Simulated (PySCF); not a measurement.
Positional isomers: quinoline silyl+boryl. All species are isolated molecules in the gas phase. One relaxed conformer stands for each flexible species; it need not be the lowest. Strings in code marks are SMILES.

Level of theory: PBE-D3(BJ)/def2-TZVP // PBE-D3(BJ)/def2-SVP (PySCF). Excitations are Tamm–Dancoff values on a coarser integration grid. The basis has no diffuse functions, so Rydberg states are missing or too high.

```tsv
species	S1 oscillator strength	S1–T1 gap (TDA) (eV)	LUMO (eV)
`[SiH3]c1c(c2ncccc2cc1)B`	0.000	0.12	-3.39
`c1cc2ncccc2c(c1[SiH3])B`	0.000	0.18	-3.52
`c12c(cccc2)c(cc(B)n1)[SiH3]`	0.001	0.40	-3.51
`c1c2ncccc2c(cc1B)[SiH3]`	0.000	0.29	-3.41
`Bc1cc([SiH3])c2ncccc2c1`	0.000	0.37	-3.40
`c1c(cc(B)c2c1nccc2)[SiH3]`	0.000	0.16	-3.39
`Bc1cc([SiH3])nc2ccccc12`	0.001	0.37	-3.67
`Bc1c(nc2c(c1)cccc2)[SiH3]`	0.000	0.09	-3.39
`c1(cc2c(cc1[SiH3])nccc2)B`	0.000	0.25	-3.38
`Bc1cc2ncccc2cc1[SiH3]`	0.000	0.33	-3.39
`Bc1ccc([SiH3])c2cccnc12`	0.000	0.11	-3.36
`c1([SiH3])ccc(c2cccnc12)B`	0.000	0.25	-3.46
```
